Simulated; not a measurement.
# Convergence of a linear-scaling basis for twisted 1T-SnS2/1T-ZrS2 bilayer, 38.21° (42 atoms), part 2 of 3

Aim: test how closely localised support functions follow the reference on twisted 1T-SnS2/1T-ZrS2 bilayer, 38.21° (42 atoms), and at what cost. A setting counts as converged where the r.m.s. difference of forces stays under 1 % of the r.m.s. force.

Kohn-Sham DFT, PBE+D4, PAW (set soft_2), plane waves.

The cell: 7 Sn, 28 S and 7 Zr. Beside vacuum, support functions can miss their usual error bounds without a warning.

So far. Step 4 (Support functions low): Forces differ from the reference by 0.66 meV/Å r.m.s., 0.60 % of their size, within a tolerance of 1 %; the energy by -0.75 meV/atom. The two runs also began from different starting densities, which bears on cycles and time. Step 5 (Support functions high): Forces differ from the reference by 0.66 meV/Å r.m.s., 0.60 % of their size, within a tolerance of 1 %; the energy by -0.72 meV/atom.

## (6) Support functions medium, radius 4.18 Å

The radius confines each support function; a larger one gives more freedom and more work per atom.

This step: Kohn-Sham DFT, PBE+D4, PAW (set soft_2), localised support functions (medium).

Contents of input.yaml:

```yaml
crystal:
  lattice:
    - [9.6702, 0.0, 0.0]
    - [-4.8351, 8.37464, 0.0]
    - [0.0, 0.0, 25.17]
  atoms:
    [... the 42 atom lines of step 2 ...]
kpoints:
  mp_grid: { grid: [3, 3, 1] }
hamiltonian:
  xc: pbe
  dispersion: d4
scf:
  occupations: { method: fixed }
  eigensolver: { kind: { support_functions: { accuracy: medium, radius: 4.18 } } }
  mixing: { beta: 0.2 }
  max_iter: 150
output:
  forces: true
  eigenvalues: true
```

The run is started by

```
> dft run input.yaml --threads 4 --pin off --max-ram 8192MiB --backend cpu --events-out ev --progress --plain --runs-dir out
```

Output:

```text
[...]
Crystal: 42 atoms, lattice volume = 2038.378 Å³
Basis set: ecut = 420 eV, 39655 PW (Γ), exchange–correlation on 144×144×360 points (8 copies of the dense FFT grid, shifted against one another)
Bands: 210, of which v1, the nominal top of the filled ones, is band 175 counted from 1 (174 counted from 0)
Symmetry: 1 space group operations
k-points: 5 of 9 (time reversal used)
[...]
Eigensolver: Support functions (medium, 48×48×108 points, laid for a spacing of at most 0.237286 Å, radius 4.180000 Å, 52 sites without an atom, 3 species' potentials softened for the grid, 3 wholly corrected for its errors in the mean over positions, 3 with the egg-box correction, energy correction by stochastic trace)
[...]
SCF iter   1: F=—  HF=-96749.791819 eV  |F-HF|=—  |Δ(HF+E_count)|=         —  Δρ=3.02e-2  dr2=2.83e1  ethr=1.00e-1
[...]
SCF iter  15: F=—  HF=-96765.660084 eV  |F-HF|=—  |Δ(HF+E_count)|=   7.93e-4  Δρ=1.32e-5  dr2=3.66e-6  ethr=2.69e-9  κ⁻¹=1.2e-5(r=7)
SCF iter  16: F=-96765.660769 eV  HF=-96765.660769 eV  |F-HF|=4.91e-7  |Δ(HF+E_count)|=   6.84e-4  Δρ=4.57e-6  dr2=6.27e-7  ethr=1.05e-9
SCF 1 converged in 16 iterations: F = -96765.675047 eV  dr2 = 6.27e-7
[...]
SCF converged after 16 iterations
[...]
Free energy (F): -96765.675047 eV
[...]
Internal energy: -96765.675047 eV  (E = F + TS)
E sigma→0 (E₀):  -96765.675047 eV
Fermi energy:    -0.214390 eV
[...]
Σ components = -96765.675047   (vs F -96765.675047, Δ=0.00e0)
--- Forces (eV/Å), atoms counted from 1 ---
  atom   1  Sn    -0.01963846     0.13223796    -0.01129961
  atom   2  S      0.00274470     0.00521187     0.02917726
  atom   3  S      0.00926761    -0.01841534    -0.03034963
  atom   4  Sn    -0.10061331     0.07737964     0.04771491
[...]
atom  42  S     -0.08157793     0.06194721    -0.17012941
  max |Σ_I F_I| component: 9.26e-4 eV/Å
--- Band table (eV; the first three rows and the last of 5) ---
[...]
```

Elapsed: 2.5 min, on 4 threads of Arm Neoverse V2, shared host; peak memory 3.4 GiB; 9.3 min of CPU time.

Keys that differ from the reference: support_functions.accuracy = "medium", support_functions.radius = 4.18, scf.max_iter = 150 and scf.mixing.beta = 0.2.

Forces differ from the reference by 0.61 meV/Å r.m.s., 0.56 % of their size, within a tolerance of 1 %; the energy by -0.75 meV/atom. The two runs also began from different starting densities, which bears on cycles and time.

## (7) Support functions medium, radius 4.53 Å

The radius confines each support function; a larger one gives more freedom and more work per atom.

input.yaml, the sections that differ from step 6:

```yaml
scf:
  occupations: { method: fixed }
  eigensolver: { kind: { support_functions: { accuracy: medium, radius: 4.53 } } }
  mixing: { beta: 0.2 }
  max_iter: 150
# crystal, kpoints, hamiltonian, output: as in step 6
```

Output:

```text
[...]
Crystal: 42 atoms, lattice volume = 2038.378 Å³
Basis set: ecut = 420 eV, 39655 PW (Γ), exchange–correlation on 144×144×360 points (8 copies of the dense FFT grid, shifted against one another)
Bands: 210, of which v1, the nominal top of the filled ones, is band 175 counted from 1 (174 counted from 0)
Symmetry: 1 space group operations
k-points: 5 of 9 (time reversal used)
[...]
SCF iter   1: F=—  HF=-96750.739208 eV  |F-HF|=—  |Δ(HF+E_count)|=         —  Δρ=3.04e-2  dr2=2.90e1  ethr=1.00e-1
[...]
SCF iter  15: F=—  HF=-96765.668926 eV  |F-HF|=—  |Δ(HF+E_count)|=   3.99e-4  Δρ=9.62e-6  dr2=1.81e-6  ethr=1.89e-9  κ⁻¹=3.8e-5(r=7)
SCF iter  16: F=-96765.668927 eV  HF=-96765.668927 eV  |F-HF|=5.46e-8  |Δ(HF+E_count)|=   1.50e-6  Δρ=4.76e-6  dr2=4.66e-7  ethr=5.16e-10
SCF 1 converged in 16 iterations: F = -96765.675329 eV  dr2 = 4.66e-7
[...]
SCF converged after 16 iterations
[...]
Free energy (F): -96765.675329 eV
[...]
Internal energy: -96765.675329 eV  (E = F + TS)
E sigma→0 (E₀):  -96765.675329 eV
Fermi energy:    -0.214807 eV
[...]
Σ components = -96765.675329   (vs F -96765.675329, Δ=0.00e0)
--- Forces (eV/Å), atoms counted from 1 ---
  atom   1  Sn    -0.01941972     0.13201152    -0.01076548
  atom   2  S      0.00255888     0.00536987     0.02869305
  atom   3  S      0.00937561    -0.01832681    -0.02993829
  atom   4  Sn    -0.10060684     0.07714763     0.04837503
[...]
atom  42  S     -0.08154121     0.06187887    -0.17018023
  max |Σ_I F_I| component: 3.13e-4 eV/Å
--- Band table (eV; the first three rows and the last of 5) ---
[...]
```

The job ended after 2.6 min (4 threads; peak memory 3.7 GiB; 9.7 min of CPU time).

Keys that differ from the reference: support_functions.accuracy = "medium", support_functions.radius = 4.53, scf.max_iter = 150 and scf.mixing.beta = 0.2.

Forces differ from the reference by 0.67 meV/Å r.m.s., 0.62 % of their size, within a tolerance of 1 %; the energy by -0.76 meV/atom. The two runs also began from different starting densities, which bears on cycles and time.

## (8) Support functions medium, radius 4.83 Å

The radius confines each support function; a larger one gives more freedom and more work per atom.

input.yaml, the sections that differ from step 7:

```yaml
scf:
  occupations: { method: fixed }
  eigensolver: { kind: { support_functions: { accuracy: medium, radius: 4.83 } } }
  mixing: { beta: 0.2 }
  max_iter: 150
# crystal, kpoints, hamiltonian, output: as in step 7
```

Output:

```text
[...]
Crystal: 42 atoms, lattice volume = 2038.378 Å³
Basis set: ecut = 420 eV, 39655 PW (Γ), exchange–correlation on 144×144×360 points (8 copies of the dense FFT grid, shifted against one another)
Bands: 210, of which v1, the nominal top of the filled ones, is band 175 counted from 1 (174 counted from 0)
Symmetry: 1 space group operations
k-points: 5 of 9 (time reversal used)
[...]
SCF iter   1: F=—  HF=-96750.950173 eV  |F-HF|=—  |Δ(HF+E_count)|=         —  Δρ=3.05e-2  dr2=2.93e1  ethr=1.00e-1
[...]
SCF iter  15: F=—  HF=-96765.671406 eV  |F-HF|=—  |Δ(HF+E_count)|=   2.48e-4  Δρ=8.45e-6  dr2=1.48e-6  ethr=1.78e-9  κ⁻¹=2.6e-5(r=7)
SCF iter  16: F=-96765.671407 eV  HF=-96765.671407 eV  |F-HF|=9.75e-8  |Δ(HF+E_count)|=   1.30e-6  Δρ=4.85e-6  dr2=4.87e-7  ethr=4.22e-10
SCF 1 converged in 16 iterations: F = -96765.675320 eV  dr2 = 4.87e-7
[...]
SCF converged after 16 iterations
[...]
Free energy (F): -96765.675320 eV
[...]
Internal energy: -96765.675320 eV  (E = F + TS)
E sigma→0 (E₀):  -96765.675320 eV
Fermi energy:    -0.214907 eV
[...]
Σ components = -96765.675320   (vs F -96765.675320, Δ=0.00e0)
--- Forces (eV/Å), atoms counted from 1 ---
  atom   1  Sn    -0.01935429     0.13193732    -0.01062637
  atom   2  S      0.00249418     0.00534307     0.02854845
  atom   3  S      0.00933317    -0.01844959    -0.02994756
  atom   4  Sn    -0.10059409     0.07726268     0.04837172
[...]
atom  42  S     -0.08152114     0.06202431    -0.17024257
  max |Σ_I F_I| component: 7.42e-4 eV/Å
--- Band table (eV; the first three rows and the last of 5) ---
[...]
```

Run time: 2.9 min. Hardware: 4 threads; peak memory 3.9 GiB.

Keys that differ from the reference: support_functions.accuracy = "medium", support_functions.radius = 4.83, scf.max_iter = 150 and scf.mixing.beta = 0.2.

Forces differ from the reference by 0.7 meV/Å r.m.s., 0.64 % of their size, within a tolerance of 1 %; the energy by -0.76 meV/atom. The two runs also began from different starting densities, which bears on cycles and time.

## (9) Support functions medium, radius 5.17 Å

The radius confines each support function; a larger one gives more freedom and more work per atom.

input.yaml, the sections that differ from step 8:

```yaml
scf:
  occupations: { method: fixed }
  eigensolver: { kind: { support_functions: { accuracy: medium, radius: 5.17 } } }
  mixing: { beta: 0.2 }
  max_iter: 150
# crystal, kpoints, hamiltonian, output: as in step 8
```

Output:

```text
[...]
Crystal: 42 atoms, lattice volume = 2038.378 Å³
Basis set: ecut = 420 eV, 39655 PW (Γ), exchange–correlation on 144×144×360 points (8 copies of the dense FFT grid, shifted against one another)
Bands: 210, of which v1, the nominal top of the filled ones, is band 175 counted from 1 (174 counted from 0)
Symmetry: 1 space group operations
k-points: 5 of 9 (time reversal used)
[...]
SCF iter   1: F=—  HF=-96751.125859 eV  |F-HF|=—  |Δ(HF+E_count)|=         —  Δρ=3.06e-2  dr2=2.94e1  ethr=1.00e-1
[...]
SCF iter  15: F=—  HF=-96765.672994 eV  |F-HF|=—  |Δ(HF+E_count)|=   1.37e-4  Δρ=7.96e-6  dr2=1.48e-6  ethr=1.82e-9  κ⁻¹=7.1e-6(r=7)
SCF iter  16: F=-96765.672995 eV  HF=-96765.672995 eV  |F-HF|=1.41e-7  |Δ(HF+E_count)|=   1.01e-6  Δρ=4.99e-6  dr2=4.71e-7  ethr=4.24e-10
SCF 1 converged in 16 iterations: F = -96765.675344 eV  dr2 = 4.71e-7
[...]
SCF converged after 16 iterations
[...]
Free energy (F): -96765.675344 eV
[...]
Internal energy: -96765.675344 eV  (E = F + TS)
E sigma→0 (E₀):  -96765.675344 eV
Fermi energy:    -0.215093 eV
[...]
Σ components = -96765.675344   (vs F -96765.675344, Δ=0.00e0)
--- Forces (eV/Å), atoms counted from 1 ---
  atom   1  Sn    -0.01942624     0.13198275    -0.01058674
  atom   2  S      0.00256654     0.00524118     0.02852158
  atom   3  S      0.00933592    -0.01836078    -0.02997465
  atom   4  Sn    -0.10065160     0.07729577     0.04840185
[...]
atom  42  S     -0.08153054     0.06195283    -0.17021167
  max |Σ_I F_I| component: 3.79e-4 eV/Å
--- Band table (eV; the first three rows and the last of 5) ---
[...]
```

It took 3.4 min on 4 threads; peak memory 4.3 GiB.

Keys that differ from the reference: support_functions.accuracy = "medium", support_functions.radius = 5.17, scf.max_iter = 150 and scf.mixing.beta = 0.2.

Forces differ from the reference by 0.71 meV/Å r.m.s., 0.65 % of their size, within a tolerance of 1 %; the energy by -0.76 meV/atom. It took 3.4 min and 16 cycles; the reference's time can't be set against it, since the two runs asked for unlike analyses. The two runs also began from different starting densities, which bears on cycles and time.

## (10) Support functions medium, radius 5.82 Å

The radius confines each support function; a larger one gives more freedom and more work per atom.

input.yaml, the sections that differ from step 9:

```yaml
scf:
  occupations: { method: fixed }
  eigensolver: { kind: { support_functions: { accuracy: medium, radius: 5.82 } } }
  mixing: { beta: 0.2 }
  max_iter: 150
# crystal, kpoints, hamiltonian, output: as in step 9
```

Output:

```text
[...]
Crystal: 42 atoms, lattice volume = 2038.378 Å³
Basis set: ecut = 420 eV, 39655 PW (Γ), exchange–correlation on 144×144×360 points (8 copies of the dense FFT grid, shifted against one another)
Bands: 210, of which v1, the nominal top of the filled ones, is band 175 counted from 1 (174 counted from 0)
Symmetry: 1 space group operations
k-points: 5 of 9 (time reversal used)
[...]
SCF iter   1: F=—  HF=-96751.396632 eV  |F-HF|=—  |Δ(HF+E_count)|=         —  Δρ=3.07e-2  dr2=2.93e1  ethr=1.00e-1
[...]
SCF iter  15: F=—  HF=-96765.674639 eV  |F-HF|=—  |Δ(HF+E_count)|=   4.74e-5  Δρ=7.37e-6  dr2=1.44e-6  ethr=2.45e-9  κ⁻¹=1.1e-5(r=7)
SCF iter  16: F=-96765.674677 eV  HF=-96765.674676 eV  |F-HF|=3.93e-7  |Δ(HF+E_count)|=   3.72e-5  Δρ=5.20e-6  dr2=4.65e-7  ethr=4.12e-10
SCF 1 converged in 16 iterations: F = -96765.675376 eV  dr2 = 4.65e-7
[...]
SCF converged after 16 iterations
[...]
Free energy (F): -96765.675376 eV
[...]
Internal energy: -96765.675376 eV  (E = F + TS)
E sigma→0 (E₀):  -96765.675376 eV
Fermi energy:    -0.214966 eV
[...]
Σ components = -96765.675376   (vs F -96765.675376, Δ=0.00e0)
--- Forces (eV/Å), atoms counted from 1 ---
  atom   1  Sn    -0.01940035     0.13195911    -0.01057494
  atom   2  S      0.00256425     0.00526791     0.02842954
  atom   3  S      0.00929873    -0.01830815    -0.02986064
  atom   4  Sn    -0.10063268     0.07726503     0.04841009
[...]
atom  42  S     -0.08150431     0.06194497    -0.17010751
  max |Σ_I F_I| component: 3.52e-4 eV/Å
--- Band table (eV; the first three rows and the last of 5) ---
[...]
```

Run time: 5.4 min. Hardware: 4 threads; peak memory 5.1 GiB.

Keys that differ from the reference: support_functions.accuracy = "medium", support_functions.radius = 5.82, scf.max_iter = 150 and scf.mixing.beta = 0.2.

Forces differ from the reference by 0.75 meV/Å r.m.s., 0.69 % of their size, within a tolerance of 1 %; the energy by -0.76 meV/atom. It took 5.4 min and 16 cycles; the reference's time can't be set against it, since the two runs asked for unlike analyses. The two runs also began from different starting densities, which bears on cycles and time.

## (11) Support functions medium, radius 6.47 Å

The radius confines each support function; a larger one gives more freedom and more work per atom.

input.yaml, the sections that differ from step 10:

```yaml
scf:
  occupations: { method: fixed }
  eigensolver: { kind: { support_functions: { accuracy: medium, radius: 6.47 } } }
  mixing: { beta: 0.2 }
  max_iter: 150
# crystal, kpoints, hamiltonian, output: as in step 10
```

Output:

```text
[...]
Crystal: 42 atoms, lattice volume = 2038.378 Å³
Basis set: ecut = 420 eV, 39655 PW (Γ), exchange–correlation on 144×144×360 points (8 copies of the dense FFT grid, shifted against one another)
Bands: 210, of which v1, the nominal top of the filled ones, is band 175 counted from 1 (174 counted from 0)
Symmetry: 1 space group operations
k-points: 5 of 9 (time reversal used)
[...]
SCF iter   1: F=—  HF=-96751.451777 eV  |F-HF|=—  |Δ(HF+E_count)|=         —  Δρ=3.07e-2  dr2=2.92e1  ethr=1.00e-1
[...]
SCF iter  15: F=—  HF=-96765.675084 eV  |F-HF|=—  |Δ(HF+E_count)|=   2.32e-5  Δρ=7.01e-6  dr2=1.32e-6  ethr=2.91e-9  κ⁻¹=1.1e-5(r=7)
SCF iter  16: F=-96765.675100 eV  HF=-96765.675100 eV  |F-HF|=3.98e-7  |Δ(HF+E_count)|=   1.57e-5  Δρ=5.30e-6  dr2=4.79e-7  ethr=3.78e-10
SCF 1 converged in 16 iterations: F = -96765.675382 eV  dr2 = 4.79e-7
[...]
SCF converged after 16 iterations
[...]
Free energy (F): -96765.675382 eV
[...]
Internal energy: -96765.675382 eV  (E = F + TS)
E sigma→0 (E₀):  -96765.675382 eV
Fermi energy:    -0.214857 eV
[...]
Σ components = -96765.675382   (vs F -96765.675382, Δ=0.00e0)
--- Forces (eV/Å), atoms counted from 1 ---
  atom   1  Sn    -0.01941448     0.13195941    -0.01056551
  atom   2  S      0.00257063     0.00526159     0.02843769
  atom   3  S      0.00929931    -0.01830479    -0.02988390
  atom   4  Sn    -0.10064595     0.07726809     0.04841898
[...]
atom  42  S     -0.08150609     0.06194645    -0.17011153
  max |Σ_I F_I| component: 1.48e-4 eV/Å
--- Band table (eV; the first three rows and the last of 5) ---
[...]
```

It took 7.7 min on 4 threads; peak memory 5.9 GiB; 30 min of CPU time.

Keys that differ from the reference: support_functions.accuracy = "medium", support_functions.radius = 6.47, scf.max_iter = 150 and scf.mixing.beta = 0.2.

Forces differ from the reference by 0.75 meV/Å r.m.s., 0.68 % of their size, within a tolerance of 1 %; the energy by -0.76 meV/atom. It took 7.7 min and 16 cycles; the reference's time can't be set against it, since the two runs asked for unlike analyses. The two runs also began from different starting densities, which bears on cycles and time.

## (12) Other settings

Changed here: hamiltonian.hubbard.double_counting = "fll" and hamiltonian.hubbard.sites = [{"species": "Zr", "l": "d", "u_eff": 4.0}].

This step: Kohn-Sham DFT, PBE+D4+U, PAW (set soft_2), plane waves.

input.yaml, the sections that differ from step 11:

```yaml
hamiltonian:
  xc: pbe
  dispersion: d4
  hubbard: { sites: [{ species: Zr, l: d, u_eff: 4.0 }], double_counting: fll }
scf:
  occupations: { method: fixed }
output:
  forces: true
  populations: true
  dos:
    method: { smearing: { sigma: 0.15 } }
    de: 0.1
    projected:
      site_lists:
        S: [S]
        Sn: [Sn]
        Zr: [Zr]
        layer_1: [0, 1, 2, 3, 4, 5, 6, 7, 8, 9, 10, 11, 12, 13, 14, 15, 16, 17, 18, 19, 20]
        layer_2: [21, 22, 23, 24, 25, 26, 27, 28, 29, 30, 31, 32, 33, 34, 35, 36, 37, 38, 39, 40, 41]
  eigenvalues: true
# crystal, kpoints: as in step 11
```

Output:

```text
Sn: projections on atomic orbitals take those of the free atom [Kr] 4d10 5s2 5p2, of charge +0.00 (hamiltonian.pseudopotentials.projection_atoms); the dataset's partial waves leave at most 5.0e-6 of an orbital's norm unspanned inside its sphere
S: projections on atomic orbitals take those of the free atom [Ne] 3s2 3p4, of charge +0.00 (hamiltonian.pseudopotentials.projection_atoms); the dataset's partial waves leave at most 1.6e-7 of an orbital's norm unspanned inside its sphere
Zr: projections on atomic orbitals take those of the free atom [Ar 3d10] 4s2 4p6 4d2 5s2, of charge +0.00 (hamiltonian.pseudopotentials.projection_atoms); the dataset's partial waves leave at most 4.4e-6 of an orbital's norm unspanned inside its sphere
[...]
Crystal: 42 atoms, lattice volume = 2038.378 Å³
Basis set: ecut = 420 eV, 39655 PW (Γ), exchange–correlation on 144×144×360 points (8 copies of the dense FFT grid, shifted against one another)
Bands: 217, of which v1, the nominal top of the filled ones, is band 175 counted from 1 (174 counted from 0)
Symmetry: 1 space group operations
[...]
k-points: 5 of 9 (time reversal used)
[...]
SCF iter   1: F=—  HF=-96752.352391 eV  |F-HF|=—  |Δ(HF+E_count)|=         —  Δρ=3.67e-2  dr2=4.60e1  ethr=3.10e-3  ⟨swp⟩=6.0  Hψ=3750  notcnv=0  defer=184
[...]
SCF iter  11: F=—  HF=-96740.188212 eV  |F-HF|=—  |Δ(HF+E_count)|=   1.39e-6  Δρ=3.74e-6  dr2=1.09e-6  ethr=3.86e-10  ⟨swp⟩=2.0  Hψ=1735  notcnv=0  defer=183
SCF iter  12: F=-96740.188212 eV  HF=-96740.188212 eV  |F-HF|=2.76e-8  |Δ(HF+E_count)|=   1.32e-7  Δρ=1.39e-6  dr2=7.30e-8  ethr=2.86e-11  ⟨swp⟩=19.4  Hψ=8699  notcnv=0
SCF 1 converged in 12 iterations: F = -96740.188212 eV  dr2 = 7.30e-8
[...]
SCF converged after 12 iterations
Free energy (F): -96740.188212 eV
[...]
Internal energy: -96740.188212 eV  (E = F + TS)
E sigma→0 (E₀):  -96740.188212 eV
Fermi energy:    -0.274071 eV
[...]
Σ components = -96740.188212   (vs F -96740.188212, Δ=0.00e0)
--- Forces (eV/Å), atoms counted from 1 ---
  atom   1  Sn    -0.02214398     0.13027580    -0.01365736
  atom   2  S     -0.00216169     0.01285467     0.01565901
  atom   3  S      0.00963267    -0.01659906    -0.03203161
  atom   4  Sn    -0.09735154     0.07369371     0.04801980
[...]
atom  42  S     -0.08634806     0.08060261    -0.42498887
  max |Σ_I F_I| component: 3.54e-5 eV/Å
--- Band table (eV; the first three rows and the last of 5) ---
[...]
Occupation matrices written to <dir>
--- Löwdin populations: 42 sites ---
  site symbol       q [e]
     0     Sn     13.1997
     1      S      6.3237
     2      S      6.3285
[...]
41      S      6.4244
  spilling = 0.006087 (of n_electrons = 350.000000)
```

Elapsed: 2.5 min, on 4 threads; peak memory 5.7 GiB.

Forces differ from the reference by 81 meV/Å r.m.s., 74 % of their size; the gap by +0.26 eV.

[end of part 2 of 3]

[Logs are printed without paths, hosts, clocks, repeated set-up lines and the standing remarks that a program may print on its own settings, such as how far it seeks lower states.]

[Hosts, paths, dates, database ids (printed as entryN), source tags and the programs' standing remarks are cut or masked in the printed files.]
